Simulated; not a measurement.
# Sensitivity of a calculation on Sr₂RuS₄ (P1, 7 atoms in the cell) to its settings

```yaml
crystal:
  lattice:
    - [-2.29511, 2.29511, 8.04062]
    - [2.29511, -2.29511, 8.04062]
    - [2.29511, 2.29511, -8.04062]
  atoms:
    - { symbol: Ru, position: [0.99913, 0.99216, 0.98886] }
    - { symbol: Sr, position: [0.34031, 0.36526, 0.99546] }
    - { symbol: Sr, position: [0.64044, 0.62690, 0.97927] }
    - { symbol: S, position: [0.52172, 0.00708, 0.52164] }
    - { symbol: S, position: [0.00361, 0.51498, 0.51150] }
    - { symbol: S, position: [0.19001, 0.17044, 0.99549] }
    - { symbol: S, position: [0.80479, 0.82318, 0.00778] }
```

Base run A: the program with PBE, self-consistent single point.

Its settings: basis.ecutwfc = 420 eV; kpoints.mp_grid.grid = 5 5 6; kpoints.mp_grid.shift = 0.5 0.5 0.5; hamiltonian.xc = pbe; hamiltonian.pseudopotentials = {kind: paw} (the program's default PAW files); scf.occupations.method = fermi_dirac; scf.occupations.width = 0.136 eV.

The starting cell was generated: these elements placed on a structure prototype, without a prior relaxation; it need not be a known phase or ordering of this composition. Its atoms were displaced at random. Spin polarisation is off. In the base run, forces exceed 1 eV/Å. The program's pressure includes its estimate of the finite-basis (Pulay) stress.

ΔF is the free energy per atom less that of run A. A dash stands where there is no value to compare (another energy zero or no entropy term, no result, no spin, no clean gap, or a mesh too coarse for one). Total energies depend on the potentials, the functional and any Hubbard or dispersion term, so they are compared only between runs that share all of them.

```tsv
run	change	ΔF (meV/atom)	pressure (GPa)	largest force (eV/Å)
A	base	0.00	-1.69	2.482
B	scf.occupations.width: 0.136 eV → 0.05 eV	20.9	-1.97	2.545
C	scf.convergence.dr2_threshold: default (1e-07 eV) → 1e-12 eV	0.00	-1.69	2.482
D	scf.occupations.width: 0.136 eV → 0.01 eV	24.2	-2.01	2.555
E	crystal.symmetry.detect: default → false	0.00	-1.69	2.482
F	hamiltonian.xc: pbe → blyp [BLYP]	–	1.91	2.476
G	scf.mixing.algorithm: default (the program chose MSR1) → anderson; scf.mixing.beta: default → 0.9	0.00	-1.69	2.482
H	scf.mixing.preconditioner: default (the program chose Kerker) → kerker; scf.mixing.q_tf: default → 0.2	0.00	-1.69	2.482
I	scf.eigensolver.kind: default (the program chose band_cg) → davidson	0.00	-1.69	2.482
```

Run B against A: The free energy goes up by 20.9 meV/atom, the pressure goes from -1.69 to -1.97 GPa and the largest force goes from 2.482 to 2.545 eV/Å.

Run F against A: The pressure goes from -1.69 to 1.91 GPa and the largest force hardly changes (2.482 to 2.476 eV/Å).

Run D against A: The free energy rises by 24.2 meV/atom, the pressure goes from -1.69 to -2.01 GPa and the largest force goes from 2.482 to 2.555 eV/Å.

Keys are those of the program.
